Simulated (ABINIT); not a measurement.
Planning a run of ABINIT 10.8.3 on ZnSe (Stilleite). The input:

```
acell 3*1.0 Angstrom
rprim 
  -0.000000000000 2.833800000000 2.833800000000
  2.833800000000 -0.000000000000 2.833800000000
  2.833800000000 2.833800000000 0.000000000000
ntypat 2
znucl 30 34
natom 2
typat 1 2
xred 
  0.000000000000 0.000000000000 0.000000000000
  0.250000000000 0.250000000000 0.250000000000
pp_dirpath "pseudos"
pseudos "Zn.upf, Se.upf"
ecut 48
ngkpt 6 6 6
nshiftk 1
shiftk 0 0 0
kptopt 1
chksymbreak 0
nband 27
occopt 1
tolvrs 1e-10
nstep 60
prtwf 0
indata_prefix "in"
outdata_prefix "out"
tmpdata_prefix "tmp"
```

```sh
OMP_NUM_THREADS=1 mpirun -n 4 abinit run.abi > log
```

How long will it take on 4 MPI ranks of Arm Neoverse V2, shared host, and how much memory?

It took 20 s; on shared hardware allow 10 s to 40 s. Peak host memory was 0.36 GiB.

[Paths, hosts, dates, memory and timing lines, banners, echoed tables and standing remarks are left out of the program output.]

[Logs are printed without paths, hosts, clocks, repeated set-up lines and the standing remarks that a program may print on its own settings, such as how far it seeks lower states.]

[Runs of the session that timed out or met a known fault of the program may be left out.]

[Hosts, paths, dates, database ids (printed as entryN), source tags and the programs' standing remarks are cut or masked in the printed files.]

[G0W0 gaps are taken among the corrected bands and points alone; a level outside them can change the order at an edge.]

[Where the unnamed code stands beside ABINIT at settings called matched, ABINIT's density can come from a denser mesh and the files from another edition; pairs whose starting gaps differed by over 0.03 eV were left out, so agreement reads better than it is.]
